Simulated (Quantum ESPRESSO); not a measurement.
Field gradients of BeTe from a PBE PAW density (pw.x of a modified build of Quantum ESPRESSO, JTH datasets) with the all-electron reconstruction of Petrilli and co-workers, 20 Ha, k-mesh 7×7×4 through Γ:

```yaml
crystal:
  lattice:
    - [3.97666, 0.00000, 0.00000]
    - [-1.98833, 3.44389, 0.00000]
    - [0.00000, 0.00000, 6.65264]
  atoms:
    - { symbol: Be, position: [0.66667, 0.33333, 0.50144] }
    - { symbol: Be, position: [0.33333, 0.66667, 0.00144] }
    - { symbol: Te, position: [0.66667, 0.33333, 0.87356] }
    - { symbol: Te, position: [0.33333, 0.66667, 0.37356] }
```
The cell was made here from a computed Materials Project entry: strained by +1 % along the unique axis and by -0.5 % across it, atoms relaxed (PBE without dispersion, pw.x of Quantum ESPRESSO, symmetry kept). The parent is BeTe in P6₃mc; whether this form has been observed was not checked. Stability against distortions was not tested.

Vzz is the sum of three terms, each taken along its main axis: the smooth valence density, the ions (nucleus and frozen core) with the augmentation charges of all other spheres, and the all-electron minus smooth density in the atom's own sphere. The split hangs on the datasets.  Cores are frozen. Te had no test against all-electron runs. Spin–orbit coupling is left out, a limit on Te.

```
site             smooth valence density  ions and other spheres  own sphere  Vzz (a.u.)
---------------  ----------------------  ----------------------  ----------  ----------
Te (atoms 3, 4)                   0.004                  -0.001         ___         ___
```

### Question
Some entries are withheld; supply them.

### Answer

- Te (atoms 3, 4), own sphere: 0.296
- Te (atoms 3, 4), Vzz (a.u.): 0.298
